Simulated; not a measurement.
# What Ba2Ge (model cell, started as cuprite) distorts into, part 2 of 2

Which phase does Ba2Ge (model cell, started as cuprite) fall into along its unstable mode, and how much energy does it gain?

DFT PBEsol, scalar-relativistic, plane waves, PAW.

So far, highest frequency on the path or at a solved wavevector (cm⁻¹): step 2 (phonons on a q mesh) 155. Also lowest frequency on the path (cm⁻¹): step 2 -62.0.

The structure was built from a prototype and need not be the compound's stable phase.

**6. Relaxation from the frozen mode**

Starting from the lowest point found, all atoms and the cell are let go, so that strain and other modes of the same symmetry can join in.

Input file input.yaml:

```yaml
crystal:
  lattice:
    - [7.1039125546, 0.0, 0.0]
    - [0.0, 7.1039125546, 0.0]
    - [0.0, 0.0, 7.1039125546]
  atoms:
    - { symbol: Ge, position: [-0.0487632919, -0.0487632919, 0.0487632919] }
    - { symbol: Ge, position: [0.4512367081, 0.4512367081, 0.5487632919] }
    - { symbol: Ba, position: [0.262895053, 0.262895053, 0.1881798232] }
    - { symbol: Ba, position: [0.7139699292, 0.7139699292, 0.2860300708] }
    - { symbol: Ba, position: [0.8118201768, 0.262895053, 0.737104947] }
    - { symbol: Ba, position: [0.262895053, 0.8118201768, 0.737104947] }
kpoints:
  mp_grid: { grid: [6, 6, 6] }
hamiltonian:
  xc: pbesol
scf:
  occupations: { method: methfessel_paxton, width: 0.2 }
output:
  forces: true
  stress: true
  eigenvalues: true
relax:
  adjacent_minimum: "off"
  f_tol: 0.002
  max_steps: 120
  cell: { stress_tol: 0.03 }
```

Launch:

```
> dft run input.yaml --threads 8 --pin off --max-ram 14336MiB --backend cpu --events-out ev --progress --plain --runs-dir out
```

Numbers of over 12 decimals in the logs are rounded to 6 here.

The program printed:

```text
[...]
Crystal: 6 atoms, lattice volume = 358.503 Å³
Basis set: ecut = 420 eV, 6979 PW (Γ), exchange–correlation on 96×96×96 points (8 copies of the dense FFT grid, shifted against one another)
Bands: 41, of which v1, the nominal top of the filled ones, is band 34 counted from 1 (33 counted from 0)
Symmetry: 6 space group operations
[...]
k-points: 32 of 216 (time reversal used)
[...]
SCF iter   1: F=—  HF=-31957.210595 eV  |F-HF|=—  |Δ(HF+E_count)|=         —  Δρ=2.29e-3  dr2=7.42e-2  ethr=1.77e-3  ⟨swp⟩=9.7  Hψ=6387  notcnv=0
[...]
SCF iter   9: F=-31957.197835 eV  HF=-31957.197835 eV  |F-HF|=2.03e-8  |Δ(HF+E_count)|=   2.26e-7  S|Δr|=    0.00e0  Δρ=3.06e-6  dr2=9.12e-8  ethr=1.47e-10  ⟨swp⟩=6.8  Hψ=7388  notcnv=0
SCF 1 converged in 9 iterations: F = -31957.197835 eV  dr2 = 9.12e-8
[...]
relax step   1: F+E_penalty+E_count = -31957.19783546 eV  Δ(F+E_penalty+E_count) = +0.000e0 eV  max|allowed force component| = 6.233e-1 eV/Å  Δτ_max = 0.0000 Å  P = -1.340 GPa  Ω = 358.503 Å³  (9 SCF iters, dr2 threshold 1.00e-7 eV, accepted)
Crystal: 6 atoms, lattice volume = 337.859 Å³
Basis set: ecut = 420 eV, 6619 PW (Γ), exchange–correlation on 96×96×96 points (8 copies of the dense FFT grid, shifted against one another)
[...]
SCF iter   9: F=-31957.651119 eV  HF=-31957.651119 eV  |F-HF|=3.95e-8  |Δ(HF+E_count)|=   7.73e-8  S|Δr|=    0.00e0  Δρ=4.25e-6  dr2=2.02e-7  ethr=8.82e-10  ⟨swp⟩=8.8  Hψ=6696  notcnv=0
SCF 2 converged in 9 iterations: F = -31957.651119 eV  dr2 = 2.02e-7
relax step   2: F+E_penalty+E_count = -31957.65111898 eV  Δ(F+E_penalty+E_count) = -4.533e-1 eV  max|allowed force component| = 4.341e-1 eV/Å  Δτ_max = 0.1991 Å  P = -1.247 GPa  Ω = 337.859 Å³  energy of the carried Pulay correction = +4.164e-4 eV  (9 SCF iters, dr2 threshold 6.00e-7 eV, accepted)
Crystal: 6 atoms, lattice volume = 321.092 Å³
Basis set: ecut = 420 eV, 6277 PW (Γ), exchange–correlation on 96×96×96 points (8 copies of the dense FFT grid, shifted against one another)
[...]
SCF iter   9: F=-31957.990485 eV  HF=-31957.990485 eV  |F-HF|=1.04e-8  |Δ(HF+E_count)|=   2.04e-8  S|Δr|=    0.00e0  Δρ=2.83e-6  dr2=7.45e-8  ethr=8.82e-10  ⟨swp⟩=7.2  Hψ=6276  notcnv=0
SCF 3 converged in 9 iterations: F = -31957.990485 eV  dr2 = 7.45e-8
relax step   3: F+E_penalty+E_count = -31957.99048469 eV  Δ(F+E_penalty+E_count) = -3.394e-1 eV  max|allowed force component| = 4.179e-1 eV/Å  Δτ_max = 0.1947 Å  P = -1.157 GPa  Ω = 321.092 Å³  energy of the carried Pulay correction = +7.732e-4 eV  (9 SCF iters, dr2 threshold 6.00e-7 eV, accepted)
[... from here on, the SCF cycles and remarks between the steps are left out ...]
relax step   4: F+E_penalty+E_count = -31958.28752721 eV  Δ(F+E_penalty+E_count) = -2.970e-1 eV  max|allowed force component| = 3.520e-1 eV/Å  Δτ_max = 0.1949 Å  P = -1.093 GPa  Ω = 306.422 Å³  energy of the carried Pulay correction = +1.100e-3 eV  (9 SCF iters, dr2 threshold 6.00e-7 eV, accepted)
relax step   5: F+E_penalty+E_count = -31958.55067411 eV  Δ(F+E_penalty+E_count) = -2.631e-1 eV  max|allowed force component| = 2.227e-1 eV/Å  Δτ_max = 0.1950 Å  P = -0.950 GPa  Ω = 290.499 Å³  energy of the carried Pulay correction = +1.472e-3 eV  (9 SCF iters, dr2 threshold 6.00e-7 eV, accepted)
relax step   6: F+E_penalty+E_count = -31958.77319055 eV  Δ(F+E_penalty+E_count) = -2.225e-1 eV  max|allowed force component| = 1.340e-1 eV/Å  Δτ_max = 0.1896 Å  P = -0.225 GPa  Ω = 263.871 Å³  energy of the carried Pulay correction = +2.136e-3 eV  (9 SCF iters, dr2 threshold 6.00e-7 eV, accepted)
relax step   7: F+E_penalty+E_count = -31958.80397190 eV  Δ(F+E_penalty+E_count) = -3.078e-2 eV  max|allowed force component| = 1.794e-1 eV/Å  Δτ_max = 0.0934 Å  P = +0.538 GPa  Ω = 247.883 Å³  energy of the carried Pulay correction = +2.563e-3 eV  (8 SCF iters, dr2 threshold 6.00e-7 eV, accepted)
relax step   8: F+E_penalty+E_count = -31958.82857240 eV  Δ(F+E_penalty+E_count) = -2.460e-2 eV  max|allowed force component| = 9.970e-2 eV/Å  Δτ_max = 0.0293 Å  P = -0.173 GPa  Ω = 254.283 Å³  energy of the carried Pulay correction = +2.390e-3 eV  (7 SCF iters, dr2 threshold 6.00e-7 eV, accepted)
relax step   9: F+E_penalty+E_count = -31958.81419891 eV  Δ(F+E_penalty+E_count) = +1.437e-2 eV  max|allowed force component| = 2.324e-1 eV/Å  Δτ_max = 0.1862 Å  P = +0.387 GPa  Ω = 251.042 Å³  energy of the carried Pulay correction = +2.477e-3 eV  (7 SCF iters, dr2 threshold 6.00e-7 eV, rejected (line search))
relax step  10: F+E_penalty+E_count = -31958.83800837 eV  Δ(F+E_penalty+E_count) = -9.436e-3 eV  max|allowed force component| = 1.758e-2 eV/Å  Δτ_max = 0.0740 Å  P = +0.057 GPa  Ω = 252.683 Å³  energy of the carried Pulay correction = +2.433e-3 eV  (11 SCF iters, accepted)
relax step  11: F+E_penalty+E_count = -31958.83822799 eV  Δ(F+E_penalty+E_count) = -2.196e-4 eV  max|allowed force component| = 2.283e-2 eV/Å  Δτ_max = 0.0447 Å  P = -0.072 GPa  Ω = 253.599 Å³  energy of the carried Pulay correction = +2.408e-3 eV  (8 SCF iters, dr2 threshold 2.81e-8 eV, accepted)
relax step  12: F+E_penalty+E_count = -31958.83901122 eV  Δ(F+E_penalty+E_count) = -7.832e-4 eV  max|allowed force component| = 1.886e-3 eV/Å  Δτ_max = 0.0144 Å  P = +0.008 GPa  Ω = 252.938 Å³  energy of the carried Pulay correction = +2.426e-3 eV  (7 SCF iters, dr2 threshold 3.26e-8 eV, accepted)
Basis set: ecut = 420 eV, 4927 PW (Γ), exchange–correlation on 90×90×90 points (8 copies of the dense FFT grid, shifted against one another)
[...]
SCF iter   8: F=-31958.836941 eV  HF=-31958.836941 eV  |F-HF|=7.28e-12  |Δ(HF+E_count)|=  7.28e-12  S|Δr|=    0.00e0  Δρ=3.39e-8  dr2=2.00e-12  ethr=1.00e-12  ⟨swp⟩=6.0  Hψ=6159  notcnv=0
SCF 13 converged in 8 iterations: F = -31958.836941 eV  dr2 = 2.00e-12
relax step  13: F+E_penalty+E_count = -31958.83694095 eV  Δ(F+E_penalty+E_count) = +2.070e-3 eV  max|allowed force component| = 1.858e-3 eV/Å  Δτ_max = 0.0000 Å  P = +0.006 GPa  Ω = 252.938 Å³  stress off target by 8.52e-3 GPa  SCF on the basis re-selected at this cell (its energy is not comparable with the rows above)  (8 SCF iters)
basis re-selected at this cell: Δ(F+E_penalty+E_count) = +2.070e-3 eV, ΔP = -0.002 GPa vs the last step (what re-selecting the basis moved, of the pressure what is left beyond the Pulay correction that the steps carried, after the strain that the cell walked since its last selection, with what the two solves' SCF thresholds leave and, on support functions, any second-order correction that the steps lacked; it is no measure of the basis error at this ecutwfc). The dense FFT grid was sized anew with the basis: this SCF ran on 45×45×45 points, the steps before it on 48×48×48, so part of this shift can come from that change (see relax.cell in the input reference). [rest of the remark cut]
SCF converged after 8 iterations
[...]
Free energy (F): -31958.836941 eV
[...]
Internal energy: -31958.854913 eV  (E = F + TS)
E sigma→0 (E₀):  -31958.841434 eV
Entropy (-TS):   0.017973 eV (2.995 meV/atom)
Fermi energy:    7.050384 eV
[...]
--- Forces (eV/Å), atoms counted from 1 ---
  atom   1  Ge     0.00084755     0.00084755    -0.00084755
  atom   2  Ge     0.00022563     0.00022563    -0.00022563
  atom   3  Ba     0.00072969     0.00072969     0.00067417
  atom   4  Ba    -0.00185834    -0.00185834     0.00185834
  atom   5  Ba    -0.00067417     0.00072969    -0.00072969
  atom   6  Ba     0.00072969    -0.00067417    -0.00072969
  max |Σ_I F_I| component: 4.84e-8 eV/Å
--- Stress (GPa, compression-positive) ---
        0.006005       0.001256      -0.001256
        0.001256       0.006005      -0.001256
       -0.001256      -0.001256       0.006005
  P = ⅓ Tr σ = 0.0060 GPa (0.060 kbar)
--- Band table (eV; the first three rows and the last of 32) ---
  k-point 0: bands = [... 30 lower, 6.1226, 6.4727, 6.7461, 6.9435, 6.9435, 7.9165, 7.9165, 8.6038, ... 3 higher]
  k-point 1: bands = [... 30 lower, 6.0838, 6.4438, 6.8101, 6.9309, 7.1757, 7.8484, 7.9974, 8.4217, ... 3 higher]
  k-point 2: bands = [... 30 lower, 6.1065, 6.2875, 6.8420, 6.9071, 7.5219, 7.9832, 8.0420, 8.1075, ... 3 higher]
  k-point 31: bands = [... 30 lower, 5.4786, 6.4255, 6.6146, 6.6146, 7.2170, 8.2464, 8.2464, 8.5305, ... 3 higher]
--- Relaxed structure (12 steps of the walk, 11 accepted, 1 SCFs on fresh bases) ---
  F+E_penalty+E_count = -31958.83694095 eV   max|allowed force component| = 1.858e-3 eV/Å   (the final SCF, on the basis selected at the relaxed cell)
  cell:  # Å, volume = 252.9376 Å³
    - [6.346768, 0.385825, -0.385825]
    - [0.385825, 6.346768, -0.385825]
    - [-0.385825, -0.385825, 6.346768]
  atoms:
    - { symbol: Ge, position: [-0.049186, -0.049186, 0.049186] }
    - { symbol: Ge, position: [0.357397, 0.357397, 0.642603] }
    - { symbol: Ba, position: [0.297087, 0.297087, 0.149813] }
    - { symbol: Ba, position: [0.701482, 0.701482, 0.298518] }
    - { symbol: Ba, position: [0.850187, 0.297087, 0.702913] }
    - { symbol: Ba, position: [0.297087, 0.850187, 0.702913] }
```

Run time: 71 s. Hardware: 8 threads of Arm Neoverse V2, shared host; peak memory 1.2 GiB.

Relaxation path:

```csv
step,energy less that of the first step (eV),largest force component (eV/Å),pressure (GPa),volume (Å³)
1,0.0000,0.6233,-1.34,358.50
2,-0.4533,0.4341,-1.25,337.86
3,-0.7926,0.4179,-1.16,321.09
4,-1.0897,0.3520,-1.09,306.42
5,-1.3528,0.2227,-0.95,290.50
6,-1.5754,0.1340,-0.22,263.87
7,-1.6061,0.1794,0.54,247.88
8,-1.6307,0.0997,-0.17,254.28
9,-1.6164,0.2324,0.39,251.04
10,-1.6402,0.0176,0.06,252.68
11,-1.6404,0.0228,-0.07,253.60
12,-1.6412,0.0019,0.01,252.94
13*,-1.6391,0.0019,0.01,252.94
```

Relaxation steps marked * repeat the geometry before them on a plane-wave basis chosen anew for their cell, so energy and pressure can jump there. Relaxation step 9 was tried and not accepted.

Forces are held to the 6 operations that the run works with; a distortion that breaks them can't arise in this run.

```csv
cell as run,before,after,change
a (Å),7.104,6.370,-10.3 %
b (Å),7.104,6.370,-10.3 %
c (Å),7.104,6.370,-10.3 %
α (°),90.00,97.14,+7.9 %
β (°),90.00,97.14,+7.9 %
γ (°),90.00,82.86,-7.9 %
volume (Å³/atom),59.75,42.16,-29.4 %
```

The atoms that moved most (Å, as changes of fractional coordinates times the final cell):

```csv
atom,dx,dy,dz,length
Ge2,-0.668,-0.668,0.668,1.157
Ba5,0.270,0.245,-0.245,0.439
Ba6,0.245,0.270,-0.245,0.439
Ba3,0.245,0.245,-0.270,0.439
Ba4,-0.089,-0.089,0.089,0.154
Ge1,-0.003,-0.003,0.003,0.005
```

The relaxed structure:

```cif
data_structure
_symmetry_space_group_name_H-M 'P 1'
_symmetry_Int_Tables_number 1
_cell_length_a 6.3702
_cell_length_b 6.3702
_cell_length_c 6.3702
_cell_angle_alpha 97.144
_cell_angle_beta 97.144
_cell_angle_gamma 82.856
_cell_volume 252.94
loop_
_atom_site_label
_atom_site_type_symbol
_atom_site_fract_x
_atom_site_fract_y
_atom_site_fract_z
_atom_site_occupancy
Ge1 Ge 0.95081 0.95081 0.04919 1
Ge2 Ge 0.35740 0.35740 0.64260 1
Ba3 Ba 0.29709 0.29709 0.14981 1
Ba4 Ba 0.70148 0.70148 0.29852 1
Ba5 Ba 0.85019 0.29709 0.70291 1
Ba6 Ba 0.29709 0.85019 0.70291 1
```

This step gave:

```yaml
pressure: 0.006005 GPa
volume_per_atom: 42.16 Å³
```

The distorted start has space group R3m; the relaxation ends in R3m.

**7. The new phase in its own primitive cell**

The relaxed structure is symmetrised, reduced to its primitive cell and relaxed tightly, as its phonons need.

input.yaml, the sections that differ from step 6:

```yaml
crystal:
  lattice:
    - [4.2150229328, 2.4335446249, 4.1098205296]
    - [-4.2150229328, 2.4335446249, 4.1098205296]
    - [0.0, -4.8670892498, 4.1098205296]
  atoms:
    - { symbol: Ge, position: [0.950813948, 0.950813948, 0.950813948] }
    - { symbol: Ge, position: [0.3573965104, 0.3573965104, 0.3573965104] }
    - { symbol: Ba, position: [0.2970874476, 0.8501865656, 0.2970874476] }
    - { symbol: Ba, position: [0.701481709, 0.701481709, 0.701481709] }
    - { symbol: Ba, position: [0.8501865656, 0.2970874476, 0.2970874476] }
    - { symbol: Ba, position: [0.2970874476, 0.2970874476, 0.8501865656] }
relax:
  adjacent_minimum: "off"
  f_tol: 0.001
  max_steps: 60
  cell: { stress_tol: 0.01 }
# kpoints, hamiltonian, scf, output: as in step 6
```

The program printed:

```text
[...]
Crystal: 6 atoms, lattice volume = 252.938 Å³
Basis set: ecut = 420 eV, 4927 PW (Γ), exchange–correlation on 90×90×90 points (8 copies of the dense FFT grid, shifted against one another)
Bands: 41, of which v1, the nominal top of the filled ones, is band 34 counted from 1 (33 counted from 0)
Symmetry: 6 space group operations
[...]
k-points: 32 of 216 (time reversal used)
[...]
- [4.215362, 2.433741, 4.109957]
    - [-4.215362, 2.433741, 4.109957]
    - [0, -4.867481, 4.109957]
  atoms:
    - { symbol: Ge, position: [0.950819, 0.950819, 0.950819] }
    - { symbol: Ge, position: [0.357401, 0.357401, 0.357401] }
    - { symbol: Ba, position: [0.297105, 0.850175, 0.297105] }
    - { symbol: Ba, position: [0.701448, 0.701448, 0.701448] }
    - { symbol: Ba, position: [0.850175, 0.297105, 0.297105] }
    - { symbol: Ba, position: [0.297105, 0.297105, 0.850175] }
[key lines of the parts left out:]
SCF converged after 8 iterations
Free energy (F): -31958.836944 eV
Fermi energy:    7.048457 eV
P = ⅓ Tr σ = 0.0013 GPa (0.013 kbar)
```

Elapsed: 12 s, on 8 threads; peak memory 0.96 GiB.

Little changed from the start: no atom moved by 0.005 Å and no cell edge by 0.1 %.

This step gave:

```yaml
pressure: 0.001288 GPa
```

The largest force component left is 0.83 meV/Å and the pressure is 0.001 GPa, within the tolerances set. The cell now holds 42.16 Å³/atom.

**8. Modes of the new phase**

A relaxed structure may still be a saddle point, so its zone-centre modes are computed. No field response is asked, since the mesh shows no gap.

Input file input.yaml:

```yaml
crystal:
  lattice:
    - [4.2153622291, 2.4337405177, 4.1099572808]
    - [-4.2153622291, 2.4337405177, 4.1099572808]
    - [0.0, -4.8674810353, 4.1099572808]
  atoms:
    - { symbol: Ge, position: [0.9508188375, 0.9508188375, 0.9508188375] }
    - { symbol: Ge, position: [0.3574013126, 0.3574013126, 0.3574013126] }
    - { symbol: Ba, position: [0.2971053319, 0.8501748449, 0.2971053319] }
    - { symbol: Ba, position: [0.7014479694, 0.7014479694, 0.7014479694] }
    - { symbol: Ba, position: [0.8501748449, 0.2971053319, 0.2971053319] }
    - { symbol: Ba, position: [0.2971053319, 0.2971053319, 0.8501748449] }
kpoints:
  mp_grid: { grid: [6, 6, 6] }
hamiltonian:
  xc: pbesol
scf:
  occupations: { method: methfessel_paxton, width: 0.2 }
output:
  eigenvalues: true
phonons:
  method: dfpt
```

The program printed:

```text
[...]
Crystal: 6 atoms, lattice volume = 252.987 Å³
Basis set: ecut = 420 eV, 4927 PW (Γ), exchange–correlation on 90×90×90 points (8 copies of the dense FFT grid, shifted against one another)
Bands: 41, of which v1, the nominal top of the filled ones, is band 34 counted from 1 (33 counted from 0)
Symmetry: 6 space group operations
k-points: 112 of 216 (irreducible under 1 space group operation, time reversal used)
[...]
SCF iter   1: F=—  HF=-31958.842003 eV  |F-HF|=—  |Δ(HF+E_count)|=         —  Δρ=2.65e-3  dr2=3.45e-2  ethr=1.77e-3  ⟨swp⟩=10.3  Hψ=21931  notcnv=0
[...]
SCF iter  11: F=-31958.836944 eV  HF=-31958.836944 eV  |F-HF|=1.09e-11  |Δ(HF+E_count)|=  3.64e-12  S|Δr|=    0.00e0  Δρ=5.14e-8  dr2=8.17e-12  ethr=1.00e-12  ⟨swp⟩=9.3  Hψ=27281  notcnv=0
SCF 1 converged in 11 iterations: F = -31958.836944 eV  dr2 = 8.17e-12
[...]
DFPT response loops at Γ: preconditioner auto → Kerker (q_TF=auto, 2.192 Å⁻¹) (partly filled bands, converged f_vac=0.000); β = 1.00, the filter's whole step (`scf.mixing.beta` (0.50) is not read by the response loops under this deck's `scf.mixing.preconditioner`; to damp them name `kerker` or `kerker_dos`, under which they read `scf.mixing.beta`, and type it under 1.00, their step now; both keys bind the ground state too); Broyden in place of MSR1
SCF converged after 11 iterations
[...]
Free energy (F): -31958.836944 eV
[...]
Internal energy: -31958.854923 eV  (E = F + TS)
E sigma→0 (E₀):  -31958.841438 eV
Entropy (-TS):   0.017979 eV (2.997 meV/atom)
Fermi energy:    7.048457 eV
[...]
--- Band table (eV; the first three rows and the last of 112) ---
  k-point 0: bands = [... 30 lower, 6.1210, 6.4709, 6.7440, 6.9419, 6.9419, 7.9145, 7.9145, 8.6015, ... 3 higher]
  k-point 1: bands = [... 30 lower, 6.0823, 6.4420, 6.8082, 6.9292, 7.1739, 7.8465, 7.9954, 8.4195, ... 3 higher]
  k-point 2: bands = [... 30 lower, 6.1052, 6.2857, 6.8401, 6.9053, 7.5202, 7.9814, 8.0402, 8.1054, ... 3 higher]
  k-point 111: bands = [... 30 lower, 5.4770, 6.4236, 6.6128, 6.6128, 7.2155, 8.2444, 8.2444, 8.5291, ... 3 higher]
--- Phonons (Γ-DFPT): 8 representative perturbations + reference, on 112 of 216 k-points (Σ response iterations 28) ---
  k mesh reduced under 1 symmetry operation, with k and −k counted as one. Each operation leaves every solved perturbation unchanged. A smaller set is not used because it would not reduce the number of displacements times k-points to solve
  ASR residual: 1.676e-4 → 0.000e0 eV/Å²; symmetrization residual: 9.694e-5 eV/Å²
  ASR residual per site (eV/Å²): 8.40e-5 1.38e-4 1.68e-4 8.76e-5 1.68e-4 1.68e-4
[...]
non-analytic LO–TO correction: not included (Born effective charges unavailable; polar crystals: no LO–TO splitting at Γ)
```

The job ended after 2.7 min (8 threads; peak memory 4.6 GiB; 21 min of CPU time).

This step gave:

| Property | Result |
| --- | --- |
| sum-rule residual before enforcement | 1.68e-4 eV/Å² |
| point group | 3m |
| highest optical mode at the zone centre (no LO-TO term) | 160.3 cm⁻¹ |
| lowest optical zone-centre mode | -30.37 cm⁻¹ |

Patterns of degenerate modes are one choice out of their space. The modes at Γ (shares of kinetic energy by element, %) (negative means imaginary):

```csv
mode,frequency (cm⁻¹),symmetry,Ge %,Ba %
1,-30.4,E,46,54
2,-30.4,E,46,54
3,0.0,acoustic,21,79
4,0.0,acoustic,21,79
5,0.0,acoustic,21,79
6,20.8,A2,0,100
7,36.2,E,24,76
8,36.2,E,24,76
9,54.1,A1,36,64
10,67.1,E,14,86
11,67.1,E,14,86
12,98.2,E,36,64
13,98.2,E,36,64
14,104.2,A1,11,89
15,136.4,E,60,40
16,136.4,E,60,40
17,146.3,A1,51,49
18,160.3,A1,82,18
```

Displacements in mode 1 (-30.4 cm⁻¹), the largest set to 1:
```
Ge1 -0.18  1.00  0.00
Ge2 -0.05  0.27  0.00
Ba3 -0.32 -0.16 -0.10
Ba4  0.10 -0.54  0.00
Ba5  0.27 -0.27 -0.05
Ba6  0.07  0.30  0.15
```

Displacements in mode 18 (160.3 cm⁻¹), the largest set to 1:
```
Ge1  0.00  0.00  1.00
Ge2  0.00  0.00 -0.11
Ba3 -0.07  0.04 -0.06
Ba4  0.00  0.00 -0.30
Ba5  0.07  0.04 -0.06
Ba6  0.00 -0.08 -0.06
```

Before it was imposed, the acoustic sum rule was missed by 1.7e-4 eV/Å². Small misses are needed for a sound result but don't prove that mesh and cutoff are converged. The lowest optical mode is imaginary, 30.4i cm⁻¹, so the energy falls along it.

**9. What came out**

| Quantity | Value |
| --- | --- |
| unstable mode of the parent | q = (0, 0, 0), 62i cm⁻¹ |
| depth at the lowest point sampled | 88.8 meV/atom |
| largest atomic shift at that point | 0.6 Å |
| space group reached (within 0.01 Å) | R3m |
| energy gained over the parent (first relaxation, on the mesh of the frozen mode) | 362 meV/atom |
| volume per atom, phase reached | 42.2 Å³ |
| lowest optical zone-centre mode, phase reached | -30.4 cm⁻¹ |
| highest optical mode at the zone centre (no LO-TO term), phase reached | 160 cm⁻¹ |

In words: Along this mode the structure falls into R3m, 362 meV/atom below the parent. At the parent's cell the well is 88.77 meV/atom deep on the steps tried, with its lowest point at a shift of 0.6 Å. That is the last step tried, so the steps alone don't bracket the bottom of the well. Relaxing atoms and cell changes the gain by +273.44 meV/atom against the lowest step (energies at zero smearing). Most of the total comes from this relaxation. The new phase still has an imaginary mode at the zone centre of its cell, so it is a saddle point on the way to a lower structure. Of the 6 patterns followed to their end from this parent, this one ends 244 meV/atom above the lowest, Fm-3m. Each path keeps the symmetry of its pattern, so a lower phase may lie along a pattern not tried. With no gap, or one that is small against the smearing, the frequencies hang on the k mesh and the smearing, most of all near Kohn anomalies. Spin-orbit coupling is left out, which can matter for the heavy elements here. The starting cell was built on a prototype and not taken from a measurement, so the phase need not exist.

[Logs are printed without paths, hosts, clocks, repeated set-up lines and the standing remarks that a program may print on its own settings, such as how far it seeks lower states.]

[Hosts, paths, dates, database ids (printed as entryN), source tags and the programs' standing remarks are cut or masked in the printed files.]
